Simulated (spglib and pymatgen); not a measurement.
```cif
data_F14Mn2Rb6
_chemical_formula_sum 'Rb6 Mn2 F14'
_space_group_name_H-M_alt 'P4/mbm'
_space_group_IT_number 127
_space_group_name_Hall '-P 4 2ab'
_cell_length_a 7.96304
_cell_length_b 7.96304
_cell_length_c 5.86832
_cell_angle_alpha 90.000
_cell_angle_beta 90.000
_cell_angle_gamma 90.000
loop_
_atom_site_label
_atom_site_type_symbol
_atom_site_symmetry_multiplicity
_atom_site_Wyckoff_symbol
_atom_site_fract_x
_atom_site_fract_y
_atom_site_fract_z
_atom_site_occupancy
Rb1 Rb 4 h 0.31072 0.18928 0.50000 1
Rb2 Rb 2 a 0.00000 0.00000 0.00000 1
Mn1 Mn 2 d 0.00000 0.50000 0.00000 1
F1 F 8 k 0.11234 0.38766 0.22134 1
F2 F 2 b 0.50000 0.50000 0.50000 1
F3 F 4 g 0.33909 0.16091 0.00000 1
```

Problem. Treat the ions as point charges Rb +1, Mn +4, F -1: what are the Madelung potentials and the lattice sum per formula unit?

Solution. Ewald energy -137.41 eV per Rb3MnF7 (-13258 kJ/mol). Potentials: Rb (4h) -9.85 V, Rb (2a) -9.19 V, Mn (2d) -38.75 V, F (8k) 13.93 V, F (2b) 7.10 V, F (4g) 14.05 V (zero of potential: the cell average). This is the point-charge term alone, without repulsion, polarisation or covalency.

Coordinates from mp-18408 of the Materials Project (computed, not measured). By spglib and pymatgen, symprec 0.01 Å.
